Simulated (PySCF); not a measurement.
Gas-phase reaction: ZnH2 + 2 Cl → Zn + 2 HCl

Method: PySCF energies plus ideal-gas RRHO corrections (1 bar). † marks an energy on the PBE0/def2-TZVP geometry and frequencies; other levels use their own. MP2 freezes the core. 6-31G* has spherical d functions here. Open shells (unrestricted): Cl (multiplicity 2); the rest are closed-shell singlets. Spin-orbit splitting is ignored; it lowers the true energy and changes the entropy of Cl. B3LYP is the form with VWN-RPA correlation. Zn: all electrons, no relativistic terms. ZnH2: computed as isolated molecules; such fragments, hydroxides, amides, oligomers or adducts are transient or little studied in the gas. MP2 isn't extrapolated to the basis-set limit.

B3LYP/6-31G* gives ΔH°(298 K) = -364 kJ.

### Question
What do PBE0/def2-TZVP, HF/6-31G*, MP2/def2-TZVPP† give?

### Answer
PBE0/def2-TZVP: -440 kJ; HF/6-31G*: -257 kJ; MP2/def2-TZVPP†: -447 kJ. For scale, ΔH°(298 K) is -364 kJ at this level, -440 kJ at ωB97M-V/def2-TZVP†, and runs from -505 to -257 kJ over the 20 levels computed († marks an energy on the PBE0/def2-TZVP geometry).
